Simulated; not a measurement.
Worked sum: formation energy of Nb2Sn2O7 (Fd-3m) from the elements

Subject: the formation energy of Nb2Sn2O7 (Fd-3m) from the elements. Reaction: 2 Sn (white tin) + 2 Nb (bcc) + 7/2 O2 (gas) → Nb2Sn2O7 (Fd-3m). A negative value means that the right-hand side lies lower. The value is per atom of the solid.

Nb2Sn2O7 (Fd-3m), 22 atoms in the cell; this is a cell from a database of computed structures that this text hasn't matched to a measured one; spin state with PBE: run without spin. Conventional cell: a = b = c = 10.702 Å, α = β = γ = 90.00°.

The program with PAW potentials; structures come from PBE relaxations, nuclei static, no net charge. The program runs with its default PAW set. Other levels take these structures, unless marked own geometry. The lattices are those relaxed with PBE, so at other levels the solids can be strained, which adds to the spread. Larger cells are relaxed from a start prepared with the learned potential CHGNet, on a coarser mesh till forces fall under 0.03 eV/Å, which some starts already meet. A dispersion term (D3(BJ), or D4 for r2SCAN) was computed beside these levels and is taken off wherever the name lacks it. Spin-orbit coupling is left out. No Hubbard U is applied.

Total energies of the cells in eV, at zero smearing width. They compare only within one column; the weights balance every element.

```
cell              atoms  weight        r2SCAN  r2SCAN (own geometry)
----------------  -----  ------  ------------  ---------------------
Nb2Sn2O7 (Fd-3m)     22      +1  -50381.76959           -50381.85095
Sn (white tin)        2      −2  -12077.02258           -12077.03122
Nb (bcc)              1      −4   -4563.62950            -4563.63008
O2 (gas)              2      −7   -1131.96020            -1131.96621
```

r2SCAN: (-50381.76959) − 2 × (-12077.02258) − 4 × (-4563.62950) − 7 × (-1131.96020) = -49.485 eV; dividing by 22 atoms gives -2.25 eV/atom.

r2SCAN (own geometry): (-50381.85095) − 2 × (-12077.03122) − 4 × (-4563.63008) − 7 × (-1131.96621) = -49.505 eV; dividing by 22 atoms gives -2.25 eV/atom.

What follows from the r2SCAN value: A formula unit of Nb2Sn2O7 has 11 atoms, so it forms with -2.2493 × 11 = -24.742 eV, or -2387.2 kJ/mol at 96.485 kJ/mol per eV.
